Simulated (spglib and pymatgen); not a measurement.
# HoCdNi₄: a form to analyse

Space group F-43m (No. 216); a = b = c = 6.945 Å, α = β = γ = 90.00°

| atom | site | symmetry | x | y | z |
|---|---|---|---|---|---|
| Ho | 4a | -43m | 0.0000 | 0.0000 | 0.0000 |
| Cd | 4c | -43m | 0.2500 | 0.2500 | 0.2500 |
| Ni | 16e | .3m | 0.6239 | 0.6239 | 0.6239 |

Task: List the strongest reflections for Cu Kα radiation (λ = 1.54184 Å).

Result: Simulated powder pattern, Cu Kα, λ = 1.54184 Å (kinematic, ideal powder, no thermal factors, no anomalous dispersion; the 30 strongest lines at most, above 1 %, up to 2θ = 90°):

| 2θ (°) | I/Imax (%) | hkl |
|---|---|---|
| 22.17 | 8.8 | (111) |
| 25.65 | 2.4 | (200) |
| 36.60 | 58 | (220) |
| 43.21 | 100 | (311) |
| 45.23 | 19 | (222) |
| 57.88 | 2.7 | (331) |
| 65.89 | 20 | (422) |
| 70.45 | 30 | (511)+(333) |
| 77.80 | 22 | (440) |
| 82.10 | 2.1 | (531) |
| 89.19 | 9.2 | (620) |

The structure is the DFT-relaxed one (GGA, GGA+U or r2SCAN) of Materials Project entry mp-1077332. Analysis: spglib and pymatgen, 0.01 Å.
